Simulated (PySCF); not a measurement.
Gas-phase reaction: 4 InH + 2 C₃H₇ (i-propyl) + 3 C₂H₆ = 4 In(CH₃)₃

Computed with PySCF and rigid-rotor harmonic-oscillator thermochemistry at 1 bar. † marks an energy on the PBE0/def2-TZVP geometry and frequencies; other levels use their own. MP2 freezes the core. Open shells (unrestricted): C₃H₇ (i-propyl) (multiplicity 2); the rest are closed-shell singlets. In: scalar-relativistic def2 core potential, no spin-orbit coupling. Methyl groups turn as free rotors in In(CH₃)₃. InH: computed as isolated molecules; such fragments, hydroxides, amides, oligomers or adducts are transient or little studied in the gas. MP2 isn't extrapolated to the basis-set limit; its ΔH°(298 K) is -394.5 kJ in def2-SVP and -538.9 kJ in def2-TZVPP. The harmonic model lacks anharmonicity and excited electronic states, which grow with temperature; levels with a mode under 35 cm⁻¹ are left out. Internal rotation in C₃H₇ (i-propyl), C₂H₆ is treated as a harmonic vibration of one conformer, which makes the entropy rough. Soft modes under 120 cm⁻¹ make the harmonic entropy rough for In(CH₃)₃.

```
level              ΔE electronic, kJ  ΔH°(298 K), kJ  ΔS°(298 K), J/K  ΔG°(800 K), kJ
-----------------  -----------------  --------------  ---------------  --------------
BLYP/def2-TZVP†                 -239            -230             -618             252
M06-2X/def2-TZVP†               -448            -439             -618              43
MP2/def2-SVP†                   -404            -395             -618              88
PBE/def2-SVP                    -286            -274             -608             200
PBE/def2-TZVP†                  -370            -361             -618             122
PBE0/def2-SVP†                  -297            -288             -618             194
PBE0/def2-TZVP                  -380            -371             -618             111
r2SCAN/def2-TZVP†               -410            -401             -618              82
LDA/def2-TZVP†                  -538            -528             -618             -46
```
ΔH° is lowest at LDA/def2-TZVP† and highest at BLYP/def2-TZVP†. No reference value is set beside these.
